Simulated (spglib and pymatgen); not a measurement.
**PrSiNi: one structure**

```cif
data_Ni4Pr4Si4
_chemical_formula_sum 'Pr4 Si4 Ni4'
_space_group_name_H-M_alt 'I41md'
_space_group_IT_number 109
_space_group_name_Hall 'I 4bw -2'
_cell_length_a 4.14024
_cell_length_b 4.14024
_cell_length_c 13.84645
_cell_angle_alpha 90.000
_cell_angle_beta 90.000
_cell_angle_gamma 90.000
loop_
_atom_site_label
_atom_site_type_symbol
_atom_site_symmetry_multiplicity
_atom_site_Wyckoff_symbol
_atom_site_fract_x
_atom_site_fract_y
_atom_site_fract_z
_atom_site_occupancy
Pr1 Pr 4 a 0.00000 0.00000 0.82947 1
Si1 Si 4 a 0.00000 0.00000 0.24903 1
Ni1 Ni 4 a 0.00000 0.00000 0.41850 1
```

Task: Compute the powder pattern for Cu Kα radiation (λ = 1.54184 Å).

Result: Simulated powder pattern, Cu Kα, λ = 1.54184 Å (kinematic, ideal powder, no thermal factors, no anomalous dispersion; the 30 strongest lines at most, above 1 %, up to 2θ = 90°):

```csv
2θ (°),d (Å),I/Imax (%),hkl
22.41,3.967,14,(101)
25.74,3.462,11,(004)
28.97,3.082,46,(103)
33.23,2.696,100,(112)
39.13,2.302,46,(105)
43.73,2.070,36,(200)
49.68,1.835,3.8,(211)
50.35,1.812,2.4,(116)
51.18,1.785,19,(107)
51.43,1.777,6.9,(204)
52.90,1.731,2.5,(008)
53.31,1.718,16,(213)
60.11,1.539,25,(215)
63.56,1.464,11,(220)
64.63,1.442,3.4,(109)
69.54,1.352,15,(217)
69.75,1.348,2.8,(224)
70.98,1.328,4.1,(208)
71.33,1.322,3.4,(303)
73.63,1.286,19,(312)
76.03,1.252,9.9,(1 1 10)
77.24,1.235,6.0,(305)
81.31,1.183,3.6,(219)
83.84,1.154,2.5,(0 0 12)
85.22,1.139,1.3,(316)
85.86,1.132,4.3,(307)
87.22,1.118,2.5,(228)
87.55,1.114,4.1,(323)
```

Coordinates from mp-1206335 of the Materials Project (computed, not measured). Worked out with spglib and pymatgen to 0.01 Å.
